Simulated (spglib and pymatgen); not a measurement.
Film: DyPPd, Pnma (No. 62), a = 6.9257 Å, b = 4.0015 Å, c = 7.7237 Å, α = β = γ = 90.00°.

Substrate: SrTiO3, Pm-3m (No. 221), a = b = c = 3.9127 Å, α = β = γ = 90.00°; face (110).

Problem. How well do low-index faces of DyPPd match SrTiO3 (110)? Give a small common cell within about 3 % in length and 1 % in angle.

Solution. This is not unique; one that fits is lattice matching after Zur and McGill, cells up to 250 Å², about 3 % in length and 1 % in angle, strain as put on the film; geometry alone, chemistry at the interface ignored.

```csv
film face,film meshes,substrate meshes,area (Å²),side 1 (Å),side 2 (Å),angle (°),strain 1 (%),strain 2 (%)
(100),5,7,151.6,3.91,38.73,90.0,-2.2,+0.3
(010),4,10,216.5,7.83,27.67,90.0,+1.3,-0.1
(001),4,5,108.3,3.91,27.67,90.0,-2.2,-0.1
(110),none,–,–,–,–,–,–,–
```

SrTiO3: The structure is the DFT-relaxed one (GGA, GGA+U or r2SCAN) of Materials Project entry mp-5229.

Structure: Materials Project mp-1212811, relaxed with DFT. By spglib and pymatgen, symprec 0.01 Å.
